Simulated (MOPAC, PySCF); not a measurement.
C$_{9}$H$_{10}$BNSi, SMILES `n1c2c(cc(c1[SiH3])B)cccc2`, neutral singlet in the gas phase. 

Cartesian coordinates (Å):
```xyz
22

B     -2.3711     2.1394    -0.1653
C     -1.2507     1.0853    -0.0691
C      0.0867     1.4863     0.0552
C      1.1321     0.5322     0.1413
C      2.5082     0.8814     0.2680
C      3.4761    -0.1090     0.3458
C      3.1023    -1.4807     0.2995
C      1.7697    -1.8509     0.1767
C      0.7522    -0.8590     0.0948
N     -0.5509    -1.2629    -0.0246
C     -1.5092    -0.3445    -0.1032
Si    -3.2771    -1.0633    -0.2667
H     -2.0909     3.3238    -0.1282
H     -3.5371     1.8111    -0.2793
H      0.3350     2.5607     0.0864
H      2.7862     1.9466     0.3027
H      4.5379     0.1622     0.4436
H      3.8823    -2.2549     0.3623
H      1.4546    -2.9036     0.1388
H     -3.9241    -0.6212    -1.5521
H     -3.1620    -2.5587    -0.2551
H     -4.1504    -0.6201     0.8765
```
Charge 0, spin multiplicity 1.

All levels are single points at this geometry (PBE-D3(BJ)/def2-SVP); Pople sets use spherical d functions. Orbital energies aren't observables, and empty levels follow the basis.

B3LYP/3-21G in PySCF gives HOMO (eV) = -6.60.

### Question
Estimate the HOMO (eV) from each of these levels: PBE-D3(BJ)/def2-TZVP in PySCF; B3LYP/6-311+G** in PySCF; B3LYP/6-31G* in PySCF; B3LYP/LANL2DZ in PySCF; BP86/6-31G* in PySCF; M06-2X/6-31G* in PySCF; SVWN5/6-31G* in PySCF; HF/3-21G in PySCF; HF/6-31G* in PySCF; PM3 in MOPAC; PM6 in MOPAC; PM7 in MOPAC.

### Answer

```tsv
level	HOMO (eV)
PBE-D3(BJ)/def2-TZVP in PySCF	-5.86
B3LYP/6-311+G** in PySCF	-6.94
B3LYP/6-31G* in PySCF	-6.64
B3LYP/LANL2DZ in PySCF	-6.77
BP86/6-31G* in PySCF	-5.68
M06-2X/6-31G* in PySCF	-7.88
SVWN5/6-31G* in PySCF	-5.66
HF/3-21G in PySCF	-8.69
HF/6-31G* in PySCF	-8.52
PM3 in MOPAC	-9.16
PM6 in MOPAC	-9.26
PM7 in MOPAC	-9.27
```
